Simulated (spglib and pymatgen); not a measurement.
Space group P4/mmm (No. 123); a = b = 3.9336 Å, c = 9.7091 Å, α = β = γ = 90.00°

```json
[
 {"atom": "Er", "site": "1a", "symmetry": "4/mmm", "x": "0.0000", "y": "0.0000", "z": "0.0000"},
 {"atom": "Bi", "site": "2h", "symmetry": "4mm", "x": "0.5000", "y": "0.5000", "z": "0.2553"},
 {"atom": "I", "site": "1b", "symmetry": "4/mmm", "x": "0.0000", "y": "0.0000", "z": "0.5000"},
 {"atom": "O", "site": "4i", "symmetry": "2mm.", "x": "0.0000", "y": "0.5000", "z": "0.1402"}
]
```

Generate every atomic position in the conventional cell.

8 atoms, in fractional coordinates:

| atom | x | y | z |
|---|---|---|---|
| Er | 0.0000 | 0.0000 | 0.0000 |
| Bi | 0.5000 | 0.5000 | 0.2553 |
| Bi | 0.5000 | 0.5000 | 0.7447 |
| I | 0.0000 | 0.0000 | 0.5000 |
| O | 0.0000 | 0.5000 | 0.1402 |
| O | 0.0000 | 0.5000 | 0.8598 |
| O | 0.5000 | 0.0000 | 0.1402 |
| O | 0.5000 | 0.0000 | 0.8598 |

The structure is the DFT-relaxed one (GGA, GGA+U or r2SCAN) of Materials Project entry mp-551250. Worked out with spglib and pymatgen to 0.01 Å.
